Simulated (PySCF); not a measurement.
C2H9NOSi2, SMILES N[Si@H]1OCC[SiH2]1. The structure is a stationary point at PBE0-D3(BJ)/def2-SVP. The structure was generated by enumeration; whether it is a known compound was not checked. Other conformers were not sampled.

Computed equilibrium geometry at PBE0-D3(BJ)/def2-SVP (PySCF confirms it by a frequency run) as bond lengths and angles (one conformer of several):
Atoms: N1 Si2 O3 C4 C5 Si6 H7 H8 H9 H10 H11 H12 H13 H14 H15. Bonded distances (Å): N1–Si2 1.717, N1–H7 1.013, N1–H8 1.014, Si2–O3 1.692, Si2–Si6 2.343, Si2–H9 1.492, O3–C4 1.409, C4–C5 1.535, C4–H10 1.103, C4–H11 1.108, C5–Si6 1.906, C5–H12 1.104, C5–H13 1.101, Si6–H14 1.495, Si6–H15 1.497. Angles (°): Si2–N1–H7 120.9, Si2–N1–H8 120.1, H7–N1–H8 111.2, N1–Si2–O3 114.6, N1–Si2–Si6 116.2, N1–Si2–H9 105.5, O3–Si2–Si6 92.4, O3–Si2–H9 109.2, Si6–Si2–H9 118.7, Si2–O3–C4 120.9, O3–C4–C5 112.4, O3–C4–H10 107.6, O3–C4–H11 110.2, C5–C4–H10 110.5, C5–C4–H11 109.4, H10–C4–H11 106.5, C4–C5–Si6 107.7, C4–C5–H12 109.5, C4–C5–H13 111.0, Si6–C5–H12 107.2, Si6–C5–H13 113.9, H12–C5–H13 107.3, Si2–Si6–C5 90.2, Si2–Si6–H14 117.7, Si2–Si6–H15 114.3, C5–Si6–H14 112.6, C5–Si6–H15 112.0, H14–Si6–H15 109.0.
Charge 0, spin multiplicity 1.
